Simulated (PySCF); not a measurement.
Gas-phase reaction: SnH3F + 2 SnF2 + 2 F2 ⇌ 3 SnHF3

Energies from PySCF (xtb for GFN2), thermal terms from the rigid-rotor harmonic-oscillator model, ideal gas at 1 bar. † marks an energy on the PBE0/def2-TZVP geometry and frequencies; other levels use their own. CCSD(T) freezes the core. All species are closed-shell singlets. Sn: scalar-relativistic def2 core potential, no spin-orbit coupling. SnH3F, SnHF3: computed as isolated molecules; such fragments, hydroxides, amides, oligomers or adducts are transient or little studied in the gas. CCSD(T) isn't extrapolated to the basis-set limit.

PBE0/def2-TZVP gives ΔH°(298 K) = -1128 kJ.

Problem. What do GFN2-xTB, r2SCAN/def2-TZVP†, CCSD(T)/def2-SVP† give?

Solution. GFN2-xTB: -460 kJ; r2SCAN/def2-TZVP†: -1152 kJ; CCSD(T)/def2-SVP†: -1114 kJ. For scale, ΔH°(298 K) is -1128 kJ at this level, -1146 kJ at ωB97M-V/def2-TZVP†, and runs from -1257 to -460 kJ over the 18 levels computed († marks an energy on the PBE0/def2-TZVP geometry).
